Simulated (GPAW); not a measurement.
# Polarising Mg/Ag(110) with a field along the normal

The dipole of the cell at several fields, atoms fixed. What does the strongest field give, and what length does the slope stand for?

**Method.** GPAW 26.7.0, plane waves (400 eV), PAW setups, PBE, 8×11 mesh, a dipole layer in the vacuum; geometry relaxed without an applied field with GPAW. The cell's area is 11.83 Å², and e/ε0 = 180.95 V Å.

Results, with one row withheld:

| field (V/Å) | dipole (e Å) |
| --- | --- |
| −0.2 | −0.0898 |
| −0.1 | −0.0195 |
| −0.05 | 0.0153 |
| 0.05 | 0.0852 |
| 0.1 | 0.1201 |
| 0.2 | 0.1899 |
| 0.3 | ? |

**Question.** What is the dipole at 0.3 V/Å?

Worked answer. A line through the 6 points has the slope α = 0.699 e Å per V/Å and the intercept p₀ = 0.0502 e Å (r.m.s. residual 1.3e−04). At 0.3 V/Å it gives p = 0.0502 + 0.699 × 0.3 = 0.2599 e Å; the run gives 0.2595 e Å, so the response stays linear to 0.2 % of the induced part. Dividing by ε0 and the area: α/(ε0 A) = 0.699 × 180.95 / 11.83 = 10.69 Å, against 7.32 Å between the outer nuclei.

**Limits.** This is the electronic response alone; ions that move would add to it in polar layers. No run was spin-polarised, so magnetic states weren't tested.

Wall times in the study that this comes from, which may hold more runs than are used here (GPAW, PBE, MgAg5, 6 atoms, k-mesh 8×11, cutoff 400 eV), all on 1 thread of Arm Neoverse V2, shared host:

| run | runs | wall time |
| --- | --- | --- |
| relaxation | 1 | 27 min |
| whole script | 8 | 7.4 to 11 min each |
